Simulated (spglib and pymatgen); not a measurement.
**Lu: one structure**

A powder of Lu is trigonal.

Simulated powder pattern, Cu Kα, λ = 1.54184 Å (kinematic, ideal powder, no thermal factors, no anomalous dispersion; the 18 strongest lines at most, above 1 %, up to 2θ = 90°):

| 2θ (°) | I/Imax (%) |
|---|---|
| 29.84 | 37 |
| 30.47 | 15 |
| 31.63 | 52 |
| 32.87 | 100 |
| 34.57 | 90 |
| 38.80 | 8.2 |
| 41.25 | 15 |
| 46.70 | 12 |
| 52.57 | 39 |
| 56.00 | 22 |
| 59.36 | 20 |
| 62.67 | 46 |
| 63.41 | 16 |
| 64.46 | 15 |
| 83.26 | 8.0 |
| 86.83 | 14 |
| 87.77 | 14 |
| 89.23 | 19 |

**Question.** What lattice and cell parameters give these lines?

**Answer.** Centring R, a = b = 3.4815 Å, c = 25.4554 Å, α = β = 90.00°, γ = 120.00°. Lines: 29.84° (1 0 -1 1), 30.47° (0 1 -1 2), 31.63° (0009), 32.87° (1 0 -1 4), 34.57° (0 1 -1 5), 38.80° (1 0 -1 7), 41.25° (0 1 -1 8), 46.70° (1 0 -1 10), 52.57° (1 1 -2 0), 56.00° (1 0 -1 13), 59.36° (0 1 -1 14), 62.67° (1 1 -2 9), 63.41° (0 2 -2 4), 64.46° (2 0 -2 5), 83.26° (2 0 -2 14), 86.83° (2 1 -3 4), 87.77° (1 2 -3 5), 89.23° (1 1 -2 18). The structure behind the pattern has space group R-3m, hexagonal axes (No. 166); the lines alone need not fix it.

Coordinates from mp-973571 of the Materials Project (computed, not measured). Analysis: spglib and pymatgen, 0.01 Å.
